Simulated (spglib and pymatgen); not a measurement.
Simulated powder pattern, Co Kα, λ = 1.79026 Å (kinematic, ideal powder, no thermal factors, no anomalous dispersion; the 14 strongest lines at most, above 1 %, up to 2θ = 90°):

```tsv
2θ (°)	I/Imax (%)
28.18	35
28.68	100
29.64	88
31.92	18
32.80	25
34.90	22
39.91	27
42.06	17
42.41	19
45.77	35
55.48	46
58.28	21
64.68	16
65.19	21
```

To which candidate does the pattern belong?
A. CdP2, P4₁2₁2 (No. 92), a = b = 5.2918 Å, c = 19.7961 Å, α = β = γ = 90.00°
B. K2P3, Fddd, origin choice 1 (No. 70), a = 8.3174 Å, b = 14.7743 Å, c = 18.7098 Å, α = β = γ = 90.00°
C. Ba5P4, Cmce (No. 64), a = 16.7289 Å, b = 8.4306 Å, c = 8.5114 Å, α = β = γ = 90.00°
D. CdI2, P-3m1 (No. 164), a = b = 4.2919 Å, c = 43.3968 Å, α = β = 90.00°, γ = 120.00°

A, CdP2, P4₁2₁2 (No. 92), a = b = 5.2918 Å, c = 19.7961 Å, α = β = γ = 90.00°

Other candidates: K2P3, DFT-relaxed, Materials Project mp-569857; Ba5P4, DFT-relaxed, Materials Project mp-1105231; CdI2, DFT-relaxed, Materials Project mp-567402.

Coordinates from mp-12112 of the Materials Project (computed, not measured). By spglib and pymatgen, symprec 0.01 Å.
